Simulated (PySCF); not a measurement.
C2H4F2Si.

```xyz
9

F      1.8264     0.9008    -1.0094
C      1.7415    -0.3223    -0.4537
C      0.6117    -0.7430     0.1166
Si    -0.9328     0.2991     0.1993
F     -2.0715    -0.6069     0.9398
H      2.6847    -0.8697    -0.5431
H      0.6245    -1.7499     0.5466
H     -1.4341     0.6523    -1.1514
H     -0.7290     1.5271     1.0066
```

Coordinates come from a TPSSh-D3(BJ)/def2-SVP optimisation. The structure was generated by enumeration; whether it is a known compound was not checked. One conformer was computed; it need not be the lowest.

Computed with PBE/pcSseg-1 run with PySCF. Non-relativistic, no solvent.

Computed absolute GIAO shielding of each atom: isotropic value and principal components (ppm):
| atom | σ(iso) | σ11 | σ22 | σ33 | span |
|---|---|---|---|---|---|
| F1 | 223.2 | 91.4 | 223.9 | 354.3 | 262.9 |
| C2 | 10.6 | -96.1 | 60.7 | 67.3 | 163.3 |
| C3 | 74.9 | -28.4 | 109.7 | 143.5 | 171.9 |
| Si4 | 337.2 | 287.1 | 301.9 | 422.7 | 135.6 |
| F5 | 393.2 | 372.3 | 384.5 | 422.9 | 50.6 |
| H6 | 24.2 | 21.6 | 23.9 | 27.1 | 5.5 |
| H7 | 26.3 | 25.1 | 26.0 | 27.8 | 2.8 |
| H8 | 25.4 | 22.1 | 24.8 | 29.3 | 7.1 |
| H9 | 25.4 | 22.2 | 24.7 | 29.3 | 7.1 |
